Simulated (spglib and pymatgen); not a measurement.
Ce3S3N structure problem

Space group Pnma (No. 62); a = 12.1029 Å, b = 4.0842 Å, c = 13.0352 Å, α = β = γ = 90.00°

| atom | site | symmetry | x | y | z |
|---|---|---|---|---|---|
| Ce | 4c | .m. | 0.0932 | 0.2500 | 0.6255 |
| Ce | 4c | .m. | 0.2296 | 0.2500 | 0.8693 |
| Ce | 4c | .m. | 0.0345 | 0.2500 | 0.1524 |
| S | 4c | .m. | 0.1421 | 0.7500 | 0.0024 |
| S | 4c | .m. | 0.0742 | 0.2500 | 0.3934 |
| S | 4c | .m. | 0.2663 | 0.2500 | 0.2049 |
| N | 4c | .m. | 0.0533 | 0.2500 | 0.7976 |

Primitive lattice vectors (Å):
```
12.1029   0.0000   0.0000
 0.0000   4.0842   0.0000
 0.0000   0.0000  13.0352
```

Q: Give the reciprocal lattice vectors (with 2π) and the volume of the Brillouin zone.

A: rows in 1/Å:
```
0.5191  0.0000  0.0000
0.0000  1.5384  0.0000
0.0000  0.0000  0.4820
```

Zone volume 0.3850 Å⁻³.

Q: How many irreducible k-points remain of a Γ-centred 4×12×4 mesh, with time reversal?

A: 63 of 192.

The structure is the DFT-relaxed one (GGA, GGA+U or r2SCAN) of Materials Project entry mp-543033. Worked out with spglib and pymatgen to 0.01 Å.
